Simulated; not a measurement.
Pair distribution function (total) of Si (diamond structure), cell Si64, with the crystal as the starting point, held near 7 GPa [in the run: it stayed crystalline; mean temperature 316 K (target 300 K); density 2.42 g/cm³, volume -4 % from the start crystal's; Γ point only, which a denser mesh shifts by -1.0 GPa in pressure and 0.04 eV/Å in forces], from MD at 316 K. These are PBE (plane waves, PAW) values and carry that method's errors. Volume per atom 19.27 Å³, mean pressure 7.0 GPa.

| r (Å) | g(r) |
|---|---|
| 1.46 | 0.00 |
| 1.50 | 0.00 |
| 1.54 | 0.00 |
| 1.58 | 0.00 |
| 1.62 | 0.00 |
| 1.66 | 0.00 |
| 1.70 | 0.00 |
| 1.74 | 0.00 |
| 1.78 | 0.00 |
| 1.82 | 0.00 |
| 1.86 | 0.00 |
| 1.90 | 0.00 |
| 1.94 | 0.00 |
| 1.98 | 0.00 |
| 2.02 | 0.00 |
| 2.06 | 0.00 |
| 2.10 | 0.00 |
| 2.14 | 0.00 |
| 2.18 | 0.11 |
| 2.22 | 1.06 |
| 2.26 | 4.15 |
| 2.30 | 8.03 |
| 2.34 | 8.22 |
| 2.38 | 4.63 |
| 2.42 | 1.69 |
| 2.46 | 0.40 |
| 2.50 | 0.06 |
| 2.54 | 0.01 |
| 2.58 | 0.00 |
| 2.62 | 0.00 |
| 2.66 | 0.00 |
| 2.70 | 0.00 |
| 2.74 | 0.00 |
| 2.78 | 0.00 |
| 2.82 | 0.00 |
| 2.86 | 0.00 |
| 2.90 | 0.00 |
| 2.94 | 0.00 |
| 2.98 | 0.00 |
| 3.02 | 0.00 |
| 3.06 | 0.00 |
| 3.10 | 0.00 |
| 3.14 | 0.00 |
| 3.18 | 0.00 |
| 3.22 | 0.00 |
| 3.26 | 0.00 |
| 3.30 | 0.00 |
| 3.34 | 0.00 |
| 3.38 | 0.00 |
| 3.42 | 0.01 |
| 3.46 | 0.04 |
| 3.50 | 0.12 |
| 3.54 | 0.29 |
| 3.58 | 0.66 |
| 3.62 | 1.25 |
| 3.66 | 2.24 |
| 3.70 | 3.27 |
| 3.74 | 4.33 |
| 3.78 | 4.88 |
| 3.82 | 4.80 |
| 3.86 | 3.92 |
| 3.90 | 2.85 |
| 3.94 | 1.72 |
| 3.98 | 0.94 |
| 4.02 | 0.44 |
| 4.06 | 0.21 |
| 4.10 | 0.14 |
| 4.14 | 0.20 |
| 4.18 | 0.36 |
| 4.22 | 0.63 |
| 4.26 | 1.00 |
| 4.30 | 1.48 |
| 4.34 | 2.12 |
| 4.38 | 2.60 |
| 4.42 | 2.90 |
| 4.46 | 2.91 |
| 4.50 | 2.71 |
| 4.54 | 2.19 |
| 4.58 | 1.60 |
| 4.62 | 1.09 |
| 4.66 | 0.64 |
| 4.70 | 0.38 |
| 4.74 | 0.19 |
| 4.78 | 0.09 |
| 4.82 | 0.04 |
| 4.86 | 0.01 |
| 4.90 | 0.01 |
| 4.94 | 0.01 |
| 4.98 | 0.02 |
| 5.02 | 0.04 |

Question: Read off where the first shell ends and the number of neighbours in it.

Answer: g is nil from 2.6 to 3.4 Å, so any cut there serves; 4.0 neighbours in the shell, from n = 4πρ∫r²g(r)dr.
